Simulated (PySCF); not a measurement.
Gas-phase reaction: 6 SiF2 + 3 SiO2 ⇌ 2 Si3O3 + 3 SiF4

Energies from PySCF (xtb for GFN2), thermal terms from the rigid-rotor harmonic-oscillator model, ideal gas at 1 bar. † marks an energy on the PBE0/def2-TZVP geometry and frequencies; other levels use their own. 6-31G* has spherical d functions here. All species are closed-shell singlets. B3LYP is the form with VWN-RPA correlation. Si3O3: computed as isolated molecules; such fragments, hydroxides, amides, oligomers or adducts are transient or little studied in the gas. The harmonic model lacks anharmonicity and excited electronic states, which grow with temperature; levels with a mode under 35 cm⁻¹ are left out. Soft modes under 120 cm⁻¹ make the harmonic entropy rough for Si3O3.

| level | ΔE electronic, kJ | ΔH°(298 K), kJ | ΔS°(298 K), J/K | ΔG°(1200 K), kJ |
|---|---|---|---|---|
| B3LYP/6-31G* | -1693 | -1665 | -728 | -817 |
| GFN2-xTB | -851 | -831 | -680 | -47 |
| HF/def2-TZVP† | -1983 | -1954 | -723 | -1111 |
| PBE/def2-TZVP† | -1547 | -1518 | -723 | -675 |
| PBE0/def2-TZVP | -1751 | -1722 | -723 | -879 |
| r2SCAN/def2-TZVP† | -1755 | -1725 | -723 | -883 |
| ωB97X-V/def2-TZVP† | -1788 | -1758 | -723 | -916 |
ΔH° is lowest at HF/def2-TZVP† and highest at GFN2-xTB. No reference value is set beside these.
